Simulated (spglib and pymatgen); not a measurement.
**Pt$_{3}$W: a form to analyse**

```yaml
crystal:
  lattice:
    - [-1.94790, 1.94790, 4.01834]
    - [1.94790, -1.94790, 4.01834]
    - [1.94790, 1.94790, -4.01834]
  atoms:
    - { symbol: Pt, position: [0.75000, 0.25000, 0.50000] }
    - { symbol: Pt, position: [0.25000, 0.75000, 0.50000] }
    - { symbol: Pt, position: [0.50000, 0.50000, 0.00000] }
    - { symbol: W, position: [0.00000, 0.00000, 0.00000] }
```

Q: Give the reciprocal lattice vectors (with 2π) and the volume of the Brillouin zone.

A: rows in 1/Å:
```
0.0000  1.6128  0.7818
1.6128  0.0000  0.7818
1.6128  1.6128  0.0000
```

Zone volume 4.067 Å⁻³.

Q: Reduce the Γ-centred 8×8×8 Monkhorst–Pack mesh by symmetry and time reversal: how many points are left?

A: 59 of 512.

Q: Give a standard band path and its points in this reciprocal basis.

A: One answer among several that fit: the path of Hinuma et al. (seekpath, lattice type tI2): Γ–X, X–P, P–N, N–Γ, Γ–M, M–S, S_0–Γ, X–R, G–M.

| point | k1 | k2 | k3 |
|---|---|---|---|
| Γ | 0.0000 | 0.0000 | 0.0000 |
| X | 0.0000 | 0.0000 | 0.5000 |
| P | 0.2500 | 0.2500 | 0.2500 |
| N | 0.0000 | 0.5000 | 0.0000 |
| M | 0.5000 | 0.5000 | -0.5000 |
| S | 0.3087 | 0.6913 | -0.3087 |
| S_0 | -0.3087 | 0.3087 | 0.3087 |
| R | -0.1175 | 0.1175 | 0.5000 |
| G | 0.5000 | 0.5000 | -0.1175 |

Structure: Materials Project mp-862798, relaxed with DFT. By spglib and pymatgen, symprec 0.01 Å.
